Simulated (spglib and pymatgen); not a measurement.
Simulated powder pattern, Cu Kα1, λ = 1.54056 Å (kinematic, ideal powder, no thermal factors, no anomalous dispersion; the 14 strongest lines at most, above 1 %, up to 2θ = 90°):

```csv
2θ (°),I/Imax (%)
11.07,69
22.24,39
28.82,100
29.55,12
32.32,40
33.63,11
39.02,32
47.81,43
50.62,43
51.08,32
55.94,16
59.30,12
62.15,11
72.18,12
```

Task: To which candidate does the pattern belong?
A) Ga2S3, Cc (No. 9), a = 11.2301 Å, b = 6.4552 Å, c = 7.0534 Å, α = γ = 90.00°, β = 121.02°
B) GaSb, F-43m (No. 216), a = b = c = 6.1372 Å, α = β = γ = 90.00°
C) GaS, R-3m, hexagonal axes (No. 166), a = b = 3.6036 Å, c = 23.9679 Å, α = β = 90.00°, γ = 120.00°
D) BeS, F-43m (No. 216), a = b = c = 4.8703 Å, α = β = γ = 90.00°

Result: C, GaS, R-3m, hexagonal axes (No. 166), a = b = 3.6036 Å, c = 23.9679 Å, α = β = 90.00°, γ = 120.00°

Other candidates: BeS, DFT-relaxed, Materials Project mp-422; Ga2S3, DFT-relaxed, Materials Project mp-539; GaSb, DFT-relaxed, Materials Project mp-1156.

Structure: Materials Project mp-9889, relaxed with DFT. Analysis: spglib and pymatgen, 0.01 Å.
